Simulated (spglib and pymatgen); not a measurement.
Total pair distribution g(r) of the ideal crystal, all pairs weighted alike, broadened by a Gaussian of σ = 0.08 Å:

```
r (Å) | g(r)
      2.3 |  0.00
      2.4 |  0.03
      2.5 | #### 0.71
      2.6 | ################# 3.31
      2.7 | ################ 3.23
      2.8 | ### 0.67
      2.9 | # 0.23
      3.0 | ############ 2.37
      3.1 | ############################## 5.93
      3.2 | ################### 3.70
      3.3 | ##### 1.02
      3.4 | # 0.14
      3.5 |  0.01
      3.6 |  0.00
      3.7 |  0.00
      3.8 |  0.00
      3.9 |  0.00
      4.0 |  0.00
      4.1 |  0.00
      4.2 |  0.00
      4.3 |  0.00
      4.4 | # 0.14
      4.5 | ####### 1.35
      4.6 | ############# 2.65
      4.7 | ####### 1.40
      4.8 | ########### 2.19
      4.9 | ############### 2.95
      5.0 | #### 0.87
      5.1 | # 0.17
      5.2 | ###### 1.28
      5.3 | ############### 2.98
      5.4 | ####### 1.45
      5.5 | # 0.15
      5.6 |  0.00
      5.7 |  0.02
      5.8 | ## 0.42
      5.9 | ######## 1.49
      6.0 | ####### 1.37
```

### Question
To which candidate does the pair distribution belong?
A. Na2Te, Fm-3m (No. 225), a = b = c = 7.2660 Å, α = β = γ = 90.00°
B. NaPt2, Fd-3m, origin choice 1 (No. 227), a = b = c = 7.5047 Å, α = β = γ = 90.00°
C. GePt, Pnma (No. 62), a = 5.7560 Å, b = 3.7300 Å, c = 6.1116 Å, α = β = γ = 90.00°
D. NaF, Fm-3m (No. 225), a = b = c = 4.5718 Å, α = β = γ = 90.00°

### Answer
B, NaPt2, Fd-3m, origin choice 1 (No. 227), a = b = c = 7.5047 Å, α = β = γ = 90.00°

Other candidates: GePt, DFT-relaxed, Materials Project mp-542640; Na2Te, DFT-relaxed, Materials Project mp-2784; NaF, DFT-relaxed, Materials Project mp-682.

The structure is the DFT-relaxed one (GGA, GGA+U or r2SCAN) of Materials Project entry mp-2271. Analysis: spglib and pymatgen, 0.01 Å.
